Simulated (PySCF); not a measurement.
Gas-phase reaction: 4 H2SiNH → 2 N + c-Si3H6 + SiH2(NH2)2

Method: PySCF energies (xtb for GFN2) plus ideal-gas RRHO corrections (1 bar). † marks an energy on the PBE0/def2-TZVP geometry and frequencies; other levels use their own. CCSD(T) freezes the core. 6-31G* has spherical d functions here. Open shells (unrestricted): N (multiplicity 4); the rest are closed-shell singlets. GFN2 has no spin-polarisation term. No R ln 2 is added for the mirror-image form of SiH2(NH2)2. H2SiNH, c-Si3H6, SiH2(NH2)2: computed as isolated molecules; such fragments, hydroxides, amides, oligomers or adducts are transient or little studied in the gas. CCSD(T) isn't extrapolated to the basis-set limit; its ΔH°(298 K) is 264.3 kJ in def2-SVP and 336.9 kJ in def2-TZVPP. The harmonic model lacks anharmonicity and excited electronic states, which grow with temperature; levels with a mode under 35 cm⁻¹ are left out. Internal rotation in SiH2(NH2)2 is treated as a harmonic vibration of one conformer, which makes the entropy rough.

ΔH° and ΔS° at 298 K: BLYP/def2-TZVP† 536 kJ, -79 J/K; CCSD(T)/def2-TZVPP† 337 kJ, -79 J/K; GFN2-xTB 1740 kJ, -77 J/K; HF/6-31G* -256 kJ, -87 J/K; HF/def2-TZVP† -175 kJ, -79 J/K.

Question: With the heat capacities included, give log10 K (1 bar) at 500, 600, 1000, 1200, 1400 K from BLYP/def2-TZVP†, CCSD(T)/def2-TZVPP†, GFN2-xTB, HF/6-31G*, HF/def2-TZVP†.

Answer: 
| T (K) | BLYP/def2-TZVP† | CCSD(T)/def2-TZVPP† | GFN2-xTB | HF/6-31G* | HF/def2-TZVP† |
|---|---|---|---|---|---|
| 500 | -59.9 | -39.1 | -185.5 | 22.4 | 14.4 |
| 600 | -50.5 | -33.1 | -155.1 | 18.1 | 11.5 |
| 1000 | -31.3 | -20.9 | -94.0 | 9.6 | 5.9 |
| 1200 | -26.5 | -17.8 | -78.7 | 7.6 | 4.5 |
| 1400 | -22.9 | -15.5 | -67.7 | 6.2 | 3.6 |
